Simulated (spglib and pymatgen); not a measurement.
LuZn2: one structure

The cell below is in an arbitrary setting: basis, origin, orientation and order of atoms are not standard.

```
CELL_PARAMETERS angstrom
      0.00000    -6.80461     0.00000
      0.00000    -6.80461     7.47229
     -4.36662     0.00000     7.47229
ATOMIC_POSITIONS crystal
  Lu 0.60522 0.29786 0.60672
  Lu 0.10522 0.29786 0.10672
  Lu 0.55064 0.35244 0.10672
  Lu 0.05064 0.35244 0.60672
  Zn 0.53437 0.65913 0.10672
  Zn 0.45353 0.65913 0.60672
  Zn 0.62149 0.99117 0.60672
  Zn 0.70233 0.99117 0.10672
  Zn 0.95353 0.65913 0.10672
  Zn 0.12149 0.99117 0.10672
  Zn 0.20233 0.99117 0.60672
  Zn 0.03437 0.65913 0.60672
```

Task: Reduce this cell to its standard setting and name the space group.

Result: Orthorhombic, point group mmm, Pearson symbol oI12; the primitive cell holds 6 atoms. Sites, in one of the equivalent choices of origin:

Space group Imma (No. 74); a = 4.367 Å, b = 6.805 Å, c = 7.472 Å, α = β = γ = 90.00°

| atom | site | symmetry | x | y | z |
|---|---|---|---|---|---|
| Lu | 4e | mm2 | 0.0000 | 0.2500 | 0.5273 |
| Zn | 8h | m.. | 0.0000 | 0.0404 | 0.1660 |

Coordinates from mp-1024948 of the Materials Project (computed, not measured). Analysis: spglib and pymatgen, 0.01 Å.
